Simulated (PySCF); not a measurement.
Gas-phase reaction: 2 SF4 → SF6 + SF2

Energies from PySCF, thermal terms from the rigid-rotor harmonic-oscillator model, ideal gas at 1 bar. 'Table' is the NASA 1993 thermochemical table (part measured, part estimated). † marks an energy on the PBE0/def2-TZVP geometry and frequencies. CCSD(T) freezes the core. All species are closed-shell singlets. CCSD(T) isn't extrapolated to the basis-set limit. The table's entry may be an old estimate for SF4, SF2 (not checked at source).

LDA/def2-TZVP† gives ΔH°(298 K) = 66.8 kJ.

**Question.** What does CCSD(T)/def2-SVP† give, and where does the table lie?

**Answer.** CCSD(T)/def2-SVP†: -25.3 kJ. Table: 9.2 kJ.
